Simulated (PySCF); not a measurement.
Gas-phase reaction: SeF4 + H2 → H2Se + 4 F

Energies from PySCF (xtb for GFN2), thermal terms from the rigid-rotor harmonic-oscillator model, ideal gas at 1 bar. † marks an energy on the PBE0/def2-TZVP geometry and frequencies; other levels use their own. CCSD(T) freezes the core. 6-31G* has spherical d functions here. Open shells (unrestricted): F (multiplicity 2); the rest are closed-shell singlets. GFN2 has no spin-polarisation term. Spin-orbit splitting is ignored; it lowers the true energy and changes the entropy of F. Se: all electrons, no relativistic terms. CCSD(T) isn't extrapolated to the basis-set limit. Warning, point group unlike the PBE0 one: SeF4 (GFN2-xTB).

| level | ΔH°(298 K), kJ |
|---|---|
| CCSD(T)/def2-TZVPP† | 1055 |
| GFN2-xTB | ___ |
| HF/6-31G* | 426 |
| HF/def2-TZVP† | 492 |
| PBE/def2-SVP | ___ |
| ωB97X-V/def2-TZVP† | ___ |

Q: Some entries are withheld; supply them.

A: 
- GFN2-xTB, ΔH°(298 K), kJ: 1135
- PBE/def2-SVP, ΔH°(298 K), kJ: 1211
- ωB97X-V/def2-TZVP†, ΔH°(298 K), kJ: 1121
